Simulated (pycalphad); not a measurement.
Effect of Sn content in Zn-Sn

Source of the numbers: pycalphad with the COST 507 light-alloy database (1999); pressure 1 atm. The data set is of 1999 and partly superseded. Phase fractions are per mole of atoms.

```tsv
alloy	liquidus (K)	first solid	solidus (K)	phases at 310 K
Zn-31.09Sn (wt.%)	646	HCP_ZN	472	HCP_ZN 0.80, BCT_A5 0.20
Zn-54.55Sn (wt.%)	627	HCP_ZN	472	HCP_ZN 0.60, BCT_A5 0.40
Zn-72.9Sn (wt.%)	583	HCP_ZN	472	BCT_A5 0.60, HCP_ZN 0.40
Zn-87.63Sn (wt.%)	509	HCP_ZN	472	BCT_A5 0.80, HCP_ZN 0.20
```

HCP_ZN is hcp (Zn); BCT_A5 is bct (Sn).
